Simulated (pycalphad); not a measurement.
An equivalent pycalphad script:

```python
from pycalphad import Database, equilibrium, calculate, variables as v
import numpy as np
db = Database('COST507.tdb')
comps = ['ZN', 'SN', 'VA']
phases = ['BCT_A5', 'HCP_ZN', 'LIQUID']
eq = equilibrium(db, comps, phases, {v.X('SN'): 0.543, v.T: np.arange(900, 299, -20), v.P: 101325, v.N: 1}, output=['HM', 'SM'])
```

CALPHAD calculation (pycalphad, COST 507 light-alloy database (1999)), 1 atm. These are 1990s assessments: newer ones move some temperatures and phases. Amounts are mole fractions of atoms.

Results at three of the temperatures:

```
T = 880.00 K, P = 101325 Pa, N = 1 mol of atoms
G = -59186 J/mol, H = 26625 J/mol, S = 97.51 J/(mol K)  (SER reference)
chemical potentials (J/mol): Zn -52557, Sn -64765
phase             fraction      x(Zn)      x(Sn)
LIQUID              1.0000     0.4570     0.5430
```

```
T = 760.00 K, P = 101325 Pa, N = 1 mol of atoms
G = -47722 J/mol, H = 23310 J/mol, S = 93.46 J/(mol K)  (SER reference)
chemical potentials (J/mol): Zn -41715, Sn -52776
phase             fraction      x(Zn)      x(Sn)
LIQUID              1.0000     0.4570     0.5430
```

```
T = 600.00 K, P = 101325 Pa, N = 1 mol of atoms
G = -33267 J/mol, H = 18931 J/mol, S = 87.00 J/(mol K)  (SER reference)
chemical potentials (J/mol): Zn -28123, Sn -37597
phase             fraction      x(Zn)      x(Sn)
LIQUID              1.0000     0.4570     0.5430
```

Changes of the phase set, refined by bisection:

| T (K) | phases above | phases below |
|---|---|---|
| 597.5 | liquid | hcp (Zn) + liquid |
| 471.7 | hcp (Zn) + liquid | bct (Sn) + hcp (Zn) |
